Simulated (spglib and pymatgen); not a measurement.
## Gd(SiRh)₂: one structure

An unreduced description of a crystal follows.

```
CELL_PARAMETERS angstrom
      8.67060    -4.98300     0.49544
     13.15769    -6.93091     3.55384
     -1.57747    -2.97000    -2.26442
ATOMIC_POSITIONS crystal
  Gd 0.01176 0.35695 0.68058
  Rh 0.26176 0.35695 0.18058
  Rh 0.76176 0.35695 0.18058
  Si 0.38863 0.35695 0.68058
  Si 0.63489 0.35695 0.68058
```

Question: Reduce this cell to its standard setting and name the space group.

Answer: Tetragonal, point group 4/mmm, Pearson symbol tI10; the primitive cell holds 5 atoms. Sites, in one of the equivalent choices of origin:

Space group I4/mmm (No. 139); a = 4.054 Å, b = 4.054 Å, c = 10.013 Å, α = 90.00°, β = 90.00°, γ = 90.00°

```csv
atom,site,symmetry,x,y,z
Gd,2a,4/mmm,0.0000,0.0000,0.0000
Si,4e,4mm,0.0000,0.0000,0.3769
Rh,4d,-4m2,0.0000,0.5000,0.2500
```

Coordinates from mp-21240 of the Materials Project (computed, not measured). By spglib and pymatgen, symprec 0.01 Å.
